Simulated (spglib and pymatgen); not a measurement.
Cu8SiSe6 in Pmn2₁

Space group Pmn2₁ (No. 31); a = 7.3068 Å, b = 7.2018 Å, c = 10.2177 Å, α = β = γ = 90.00°

| atom | site | symmetry | x | y | z |
|---|---|---|---|---|---|
| Si | 2a | m.. | 0.0000 | 0.7482 | 0.4920 |
| Cu | 4b | 1 | 0.3063 | 0.1585 | 0.3441 |
| Cu | 2a | m.. | 0.0000 | 0.2679 | 0.5349 |
| Cu | 2a | m.. | 0.0000 | 0.4063 | 0.9654 |
| Cu | 4b | 1 | 0.3123 | 0.5179 | 0.2515 |
| Cu | 4b | 1 | 0.2854 | 0.1056 | 0.6562 |
| Se | 4b | 1 | 0.2389 | 0.2485 | 0.1125 |
| Se | 2a | m.. | 0.0000 | 0.7340 | 0.0141 |
| Se | 2a | m.. | 0.0000 | 0.2006 | 0.7682 |
| Se | 2a | m.. | 0.0000 | 0.4962 | 0.3610 |
| Se | 2a | m.. | 0.0000 | 0.0047 | 0.3608 |

The cell is strained by +2 % along [110]; perpendicular directions and fractional coordinates are kept.

### Question
Give the symmetry of the changed crystal and its independent sites.

### Answer
Monoclinic, point group 2 (order 2, from 4), Pearson symbol mP30. Sites in one of the equivalent settings:

Space group P2₁ (No. 4); a = 7.273 Å, b = 10.218 Å, c = 7.381 Å, α = 90.00°, β = 91.13°, γ = 90.00°

| atom | site | symmetry | x | y | z |
|---|---|---|---|---|---|
| Si | 2a | 1 | 0.2518 | 0.0080 | 0.2500 |
| Cu | 2a | 1 | 0.1585 | 0.6559 | 0.4437 |
| Cu | 2a | 1 | 0.1585 | 0.6559 | 0.0563 |
| Cu | 2a | 1 | 0.2679 | 0.4651 | 0.7500 |
| Cu | 2a | 1 | 0.4063 | 0.0346 | 0.7500 |
| Cu | 2a | 1 | 0.5179 | 0.7485 | 0.0623 |
| Cu | 2a | 1 | 0.4821 | 0.2485 | 0.5623 |
| Cu | 2a | 1 | 0.1056 | 0.3438 | 0.4646 |
| Cu | 2a | 1 | 0.1056 | 0.3438 | 0.0354 |
| Se | 2a | 1 | 0.7515 | 0.3875 | 0.0111 |
| Se | 2a | 1 | 0.7515 | 0.3875 | 0.4889 |
| Se | 2a | 1 | 0.2660 | 0.4859 | 0.2500 |
| Se | 2a | 1 | 0.2006 | 0.2318 | 0.7500 |
| Se | 2a | 1 | 0.5038 | 0.1390 | 0.2500 |
| Se | 2a | 1 | 0.9953 | 0.1392 | 0.2500 |

The structure is the DFT-relaxed one (GGA, GGA+U or r2SCAN) of Materials Project entry mp-10428. Analysis: spglib and pymatgen, 0.01 Å.
